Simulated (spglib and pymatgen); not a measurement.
# TlV₂I₃O₁₃: one structure

This cell was written in a non-standard basis with a shifted origin.

```
TlV2I3O13
1.0
    0.00000     0.00000     8.22486
  -13.99773     0.00000     8.22486
   -6.99886    -5.25734     4.11243
I O Tl V
6 26 2 4
Direct
  0.77557   0.73871   0.92667
  0.51127   0.50241   0.88087
  0.29397   0.22031   0.92667
  0.01127   0.44561   0.99447
  0.27557   0.72771   0.94867
  0.79397   0.20931   0.94867
  0.74627   0.22821   0.12787
  0.53057   0.49991   0.68247
  0.71257   0.96161   0.66407
  0.43357   0.84391   0.76067
  0.03057   0.24471   0.19287
  0.21257   0.68801   0.21127
  0.24627   0.41841   0.74747
  0.21377   0.37831   0.12907
  0.49637   0.10411   0.11467
  0.28737   0.96061   0.16207
  0.82717   0.44811   0.19287
  0.41417   0.26001   0.66407
  0.94487   0.71981   0.74747
  0.91417   0.98641   0.21127
  0.55727   0.47401   0.43767
  0.68207   0.23951   0.40667
  0.32717   0.70331   0.68247
  0.93357   0.66691   0.11467
  0.99637   0.28111   0.76067
  0.48497   0.76301   0.16207
  0.18207   0.70851   0.46867
  0.71377   0.56971   0.74627
  0.44487   0.52961   0.12787
  0.78737   0.18501   0.71327
  0.98497   0.98741   0.71327
  0.05727   0.97401   0.43767
  0.79257   0.83291   0.21987
  0.29257   0.11511   0.65547
  0.88437   0.08641   0.47027
  0.38437   0.61901   0.40507
  0.14177   0.86161   0.40507
  0.64177   0.32901   0.47027
```

Question: What is the symmetry of this crystal? Give space group, standard cell and sites.

Answer: Orthorhombic, point group mm2, Pearson symbol oI76; the primitive cell holds 38 atoms. Sites, in one of the equivalent choices of origin:

Space group Ima2 (No. 46); a = 13.998 Å, b = 10.515 Å, c = 8.225 Å, α = β = γ = 90.00°

```csv
atom,site,symmetry,x,y,z
V,8c,1,0.6287,0.0163,0.1554
Tl,4b,m..,0.2500,0.6089,0.1259
I,4b,m..,0.2500,0.2784,0.4072
I,8c,1,0.5092,0.2445,0.3837
O,4b,m..,0.2500,0.3457,0.2047
O,8c,1,0.1483,0.3776,0.4896
O,8c,1,0.0993,0.1549,0.3229
O,8c,1,0.0314,0.6615,0.2035
O,8c,1,0.6008,0.1132,0.3551
O,4b,m..,0.2500,0.0155,0.2364
O,4a,..2,0.0000,0.0000,0.1112
O,8c,1,0.6512,0.1378,0.0323
```

Coordinates from mp-1198439 of the Materials Project (computed, not measured). By spglib and pymatgen, symprec 0.01 Å.
